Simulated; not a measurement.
Consider HfIN (layers cut from the bulk crystal).

The cell holds 6 atoms: 2 I, 2 Hf and 2 N. Its edges and angles: a = 3.641 Å, b = 3.641 Å, c = 36.900 Å, α = 90.0°, β = 90.0°, γ = 120.0°. It derives from HfIN. Vacuum lies along c.

```xyz
6
Lattice="3.6411 0.0000 0.0000 -1.8206 3.1533 0.0000 0.0000 0.0000 36.9000" Properties=species:S:1:pos:R:3
I     1.4944    1.2394   15.0140
Hf   -0.3261    2.2905   17.1854
N     3.3150    0.1883   17.5812
N    -0.3261    2.2905   19.3188
Hf    3.3150    0.1883   19.7146
I     1.4944    1.2394   21.8860
```

The structure was relaxed with PBEsol-D3(BJ). In the band run's own cell and settings the largest force is 0.11 eV/Å. The runs that relaxed it are not among those shown. Spin-orbit coupling is left out unless a run names it.

Gaps computed with an electronic-structure code without a self-energy: PBEsol 0.88 eV, PBEsol+SOC 0.47 eV and HSE06 1.74 eV.

**Question.** Estimate the G0W0@PBEsol gap with 6×6×1 mesh, 504 empty bands, screening to 65 eV, PAW set soft_1 files.

About 2.37 eV: on its mesh the run moves the gap from 0.88 eV by +1.49 eV. Among the scalar-relativistic levels given, HSE06 is nearest (−0.63 eV). Spin-orbit coupling is not in that value; its −0.42 eV at the PBEsol level would bring it to about 1.96 eV. Bands and cutoff are finite, so the gap is not at the basis limit. The miss can reach some tenths of an eV and take either sign; the mesh is an error of its own. The mesh in the plane is coarse for a sheet; gap and any exciton binding can still move on denser ones. The many-body steps are scalar-relativistic: spin-orbit coupling is not in them.

Wall times in the study that this comes from, which may hold more runs than are used here (HfIN, 6 atoms, k-mesh 6×6×1, cutoff 420 eV), all on 1 × NVIDIA H100 80GB HBM3 (shared by up to 6 runs) with 2 threads of AMD EPYC 7R13 (Zen 3), shared host:

| run | level | empty bands | screening cutoff | frequencies | wall time |
| --- | --- | --- | --- | --- | --- |
| SCF and bands | PBEsol | – | – | – | 14 s |
| G0W0 | PBEsol | 504 | 65 eV | contour deformation | 58 s |
| SCF and bands | HSE06 | – | – | – | 49 s |
| SCF and bands | PBEsol, spin-orbit | – | – | – | 16 s |

[Paths, hosts, dates, memory and timing lines, banners, echoed tables and standing remarks are left out of the program output.]

[Logs are printed without paths, hosts, clocks, repeated set-up lines and the standing remarks that a program may print on its own settings, such as how far it seeks lower states.]

[Runs of the session that timed out or met a known fault of the program may be left out.]

[Cells called generated may have been cut or substituted from an entry of the Crystallography Open Database or the Materials Project.]

[Hosts, paths, dates, database ids (printed as entryN), source tags and the programs' standing remarks are cut or masked in the printed files.]
